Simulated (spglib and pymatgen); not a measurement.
# O2: a form to analyse

```
O2
1.0
    3.84901    -4.66878     0.00000
    3.84901     4.66878     0.00000
   -2.36756     0.00000     4.12002
O
8
Direct
  0.99805   0.28661   0.10494
  0.00195   0.71339   0.89506
  0.71339   0.00195   0.39506
  0.28661   0.99805   0.60494
  0.17916   0.40400   0.36170
  0.82084   0.59600   0.63830
  0.59600   0.82084   0.13830
  0.40400   0.17916   0.86170
```

Question: Compute the reciprocal basis b1, b2, b3 (a_i·b_j = 2π δ_ij).

Answer: rows in 1/Å:
```
 0.8162  -0.6729   0.4690
 0.8162   0.6729   0.4690
 0.0000   0.0000   1.5250
```

Zone volume 1.675 Å⁻³.

Question: Reduce the Γ-centred 8×8×11 Monkhorst–Pack mesh by symmetry and time reversal: how many points are left?

Answer: 201 of 704.

Coordinates from mp-1087546 of the Materials Project (computed, not measured). Worked out with spglib and pymatgen to 0.01 Å.
